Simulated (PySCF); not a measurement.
Gas-phase reaction: (CH3)2Si + C3H8 → CH3SiH3 + C4H8 (isobutene)

Computed with PySCF and rigid-rotor harmonic-oscillator thermochemistry at 1 bar. † marks an energy on the PBE0/def2-TZVP geometry and frequencies. CCSD(T) freezes the core. All species are closed-shell singlets. (CH3)2Si: computed as isolated molecules; such fragments, hydroxides, amides, oligomers or adducts are transient or little studied in the gas. CCSD(T) isn't extrapolated to the basis-set limit.

```json
[
 {"level": "CCSD(T)/def2-SVP†", "ΔH°(298 K), kJ": "(withheld)"},
 {"level": "M06-2X/def2-TZVP†", "ΔH°(298 K), kJ": "-75"},
 {"level": "PBE0/def2-SVP†", "ΔH°(298 K), kJ": "(withheld)"},
 {"level": "r2SCAN/def2-TZVP†", "ΔH°(298 K), kJ": "-93"},
 {"level": "LDA/def2-TZVP†", "ΔH°(298 K), kJ": "-79"}
]
```

Task: Complete the blanks.

Result: 
- CCSD(T)/def2-SVP†, ΔH°(298 K), kJ: -87
- PBE0/def2-SVP†, ΔH°(298 K), kJ: -80
